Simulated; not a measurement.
Gas-phase reaction in SMILES: CCC[C@H](C)O → CC[CH][C@H](C)O + H atom (the C-H bond at the site shown breaks; other sites are not compared here)
Each molecule is optimised on its own at B3LYP-D3(BJ)/def2-TZVP, one conformer each, not searched for the lowest.

Property: bond dissociation energy (electronic energy difference), in kJ/mol. Valence correlation only, unless marked. Open shells are spin-unrestricted. Spin-orbit coupling is left out. Non-relativistic. CBS marks a two-point X^-3 extrapolation of the correlation energy; Hartree-Fock from the larger set. [CCSD(T)-MP2]/basis is that difference in the basis named.

RI-MP2/CBS(cc-pVTZ,cc-pVQZ)+[CCSD(T)-MP2]/cc-pVTZ gives 456.9 kJ/mol.

Another calculation gave 426.3 kJ/mol. Which level was it?
(A) r2SCAN/def2-TZVPD
(B) SVWN5/def2-TZVPD
(C) B2GP-PLYP/def2-TZVPD

A, r2SCAN/def2-TZVPD. The others give 442.5 (B2GP-PLYP), 479.6 (SVWN5) kJ/mol.
